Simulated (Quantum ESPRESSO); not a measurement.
Quantum ESPRESSO 7.5 runs on several systems. Levels: (1) DFT, PBE, plane waves, PseudoDojo 0.5 standard norm-conserving PBE (local tails restored to the Coulomb form); (2) DFT, PBE, plane waves, SSSP 1.1.2 efficiency PBE. Common settings: task = scf, tprnfor = true, tstress = false, diagonalization = david (default), mixing_mode = plain (default), mixing_beta = 0.7 (default), mixing_ndim = 8 (default).

One run each, counts alone.

```csv
no.,system,kind,level,k_points,ecutwfc,ecutrho,occupations,k-points computed,bands,electrons,layout,SCF iterations
1,"rock-salt TiC (Ti8C8), 16 atoms","compound, bulk",(1),3×3×3,84 Ry,336 Ry,smearing,4,77,128,8 ranks,20
2,"W(110) slab of 3 layers, 1x1, atoms displaced, unrelaxed, 3 atoms","metal, slab or sheet",(2),8×9×1,45 Ry,360 Ry,smearing,69,25,42,8 ranks,13
3,"wurtzite ZnO, atoms displaced (Zn4O4), 8 atoms","compound, bulk",(2),3×6×4,45 Ry,360 Ry,smearing,38,62,104,8 ranks,12
4,"diamond-structure Si with 1 P on Si sites (Si15P), unrelaxed at the host's lattice constant, 16 atoms","compound, bulk",(2),3×3×3,45 Ry,360 Ry,smearing,4,40,65,8 ranks,10
5,"diamond-structure Si with 2 P on Si sites, atoms displaced (Si14P2), unrelaxed at the host's lattice constant, 16 atoms","compound, bulk",(1),3×3×3,44 Ry,176 Ry,smearing,14,40,66,8 ranks,11
6,"zinc-blende GaAs with 3 In on Ga sites, atoms displaced (In3As8Ga5), unrelaxed at the host's lattice constant, 16 atoms","compound, bulk",(2),2×2×2,45 Ry,360 Ry,smearing,8,86,144,8 ranks,14
7,"wurtzite GaN (Ga4N4), 8 atoms","compound, bulk",(2),7×7×4,45 Ry,360 Ry,fixed,60,36,72,8 ranks,24
```

Changes, each made alone in every run:
A. mixing_mode: plain (default) → TF; mixing_beta: 0.7 (default) → 0.1
B. mixing_mode: plain (default) → TF; mixing_beta: 0.7 (default) → 0.4

**Question.** For which of these systems does each change cut the SCF iterations by over a quarter (and by three or more), and for which does it raise them so?

**Answer.** 
- A helps for no system and costs for 2, 3, 4, 5, 6, 7; within the bar: 1. Ratios by kind (compound, bulk: 1.1 to 3.6).
- B helps for no system and costs for 2, 6; within the bar: 1, 3, 4, 5, 7. Ratios by kind (compound, bulk: 0.96 to 1.3).

```json
[
 {"no.": "1", "before": "20", "A (ratio)": "21 (1.1)", "B (ratio)": "21 (1.1)"},
 {"no.": "2", "before": "13", "A (ratio)": "57 (4.4)", "B (ratio)": "29 (2.2)"},
 {"no.": "3", "before": "12", "A (ratio)": "24 (2.0)", "B (ratio)": "15 (1.2)"},
 {"no.": "4", "before": "10", "A (ratio)": "36 (3.6)", "B (ratio)": "12 (1.2)"},
 {"no.": "5", "before": "11", "A (ratio)": "27 (2.5)", "B (ratio)": "12 (1.1)"},
 {"no.": "6", "before": "14", "A (ratio)": "31 (2.2)", "B (ratio)": "18 (1.3)"},
 {"no.": "7", "before": "24", "A (ratio)": "46 (1.9)", "B (ratio)": "23 (0.96)"}
]
```

Pairs with a ratio agree in their result (bars such as 1.0 meV/atom in energy).
